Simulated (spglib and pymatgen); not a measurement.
Simulated powder pattern, Cu Kα, λ = 1.54184 Å (kinematic, ideal powder, no thermal factors, no anomalous dispersion; the 14 strongest lines at most, above 1 %, up to 2θ = 90°):

```tsv
2θ (°)	I/Imax (%)
35.23	11
35.76	23
35.81	100
41.36	20
41.55	43
43.06	24
47.36	57
56.95	4.6
60.30	14
63.53	11
63.63	12
66.05	16
75.88	8.9
76.93	4.8
```

Problem. Which structure gives this pattern?
A) LiHF2, C2/m (No. 12), a = 5.0950 Å, b = 3.0698 Å, c = 4.9029 Å, α = γ = 90.00°, β = 121.02°
B) LiMnF4, Cmmm (No. 65), a = 6.2314 Å, b = 6.5074 Å, c = 3.1068 Å, α = β = γ = 90.00°
C) LiCaH3, R-3c, hexagonal axes (No. 167), a = b = 5.2111 Å, c = 12.4273 Å, α = β = 90.00°, γ = 120.00°
D) LiHS, Ama2 (No. 40), a = 6.0954 Å, b = 5.6000 Å, c = 5.4875 Å, α = β = γ = 90.00°

Solution. A, LiHF2, C2/m (No. 12), a = 5.0950 Å, b = 3.0698 Å, c = 4.9029 Å, α = γ = 90.00°, β = 121.02°

Other candidates: LiCaH3, DFT-relaxed, Materials Project mp-1079935; LiHS, DFT-relaxed, Materials Project mp-644271; LiMnF4, DFT-relaxed, Materials Project mp-1176621.

Structure: Materials Project mp-1180580, relaxed with DFT. By spglib and pymatgen, symprec 0.01 Å.
